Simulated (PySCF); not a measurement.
Gas-phase reaction: 3 AlBr + 4 HCl ⇌ 2 AlH2Cl + Cl2 + AlBr3

Computed with PySCF (xtb for GFN2) and rigid-rotor harmonic-oscillator thermochemistry at 1 bar. † marks an energy on the PBE0/def2-TZVP geometry and frequencies; other levels use their own. 6-31G* has spherical d functions here. All species are closed-shell singlets. B3LYP is the form with VWN-RPA correlation. Br: all electrons, no relativistic terms. AlH2Cl: computed as isolated molecules; such fragments, hydroxides, amides, oligomers or adducts are transient or little studied in the gas.

r2SCAN/def2-TZVP† gives ΔH°(298 K) = -356 kJ.

Question: What do GFN2-xTB, ωB97X-V/def2-TZVP†, B3LYP/6-31G* give?

Answer: GFN2-xTB: -905 kJ; ωB97X-V/def2-TZVP†: -345 kJ; B3LYP/6-31G*: -281 kJ. For scale, ΔH°(298 K) is -356 kJ at this level, -287 kJ at ωB97M-V/def2-TZVP†, and runs from -905 to -240 kJ over the 20 levels computed.
